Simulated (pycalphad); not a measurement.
**Phase fractions of Ce-12.91Al (wt.%)**

All values are pycalphad results on the COST 507 light-alloy database (1999) (1 atm), not direct measurements. The data set is of 1999 and partly superseded. Amounts are mole fractions of atoms. Kinetics are ignored, which matters at the lower temperatures.

```tsv
T (K)	LIQUID	AL2_CEND	AL_CEND	AL_CEND3H	AL_CEND3L
1200	0.808	0.192	-	-	-
1160	0.784	0.216	-	-	-
1120	0.763	0.237	-	-	-
1080	0.418	-	0.582	-	-
1040	0.375	-	0.625	-	-
1000	0.344	-	0.656	-	-
960	0.320	-	0.680	-	-
920	-	-	0.740	0.260	-
880	-	-	0.740	0.260	-
840	-	-	0.740	0.260	-
800	-	-	0.740	0.260	-
760	-	-	0.740	0.260	-
720	-	-	0.740	0.260	-
680	-	-	0.740	0.260	-
640	-	-	0.740	0.260	-
600	-	-	0.740	0.260	-
560	-	-	0.740	0.260	-
520	-	-	0.740	-	0.260
480	-	-	0.740	-	0.260
440	-	-	0.740	-	0.260
400	-	-	0.740	-	0.260
```

Database names, with the compositions (at.%) that they take in these runs: AL2_CEND: Al 67 Ce 33; AL_CEND: Ce 50 Al 50; AL_CEND3H: Ce 75 Al 25; AL_CEND3L: Ce 75 Al 25.
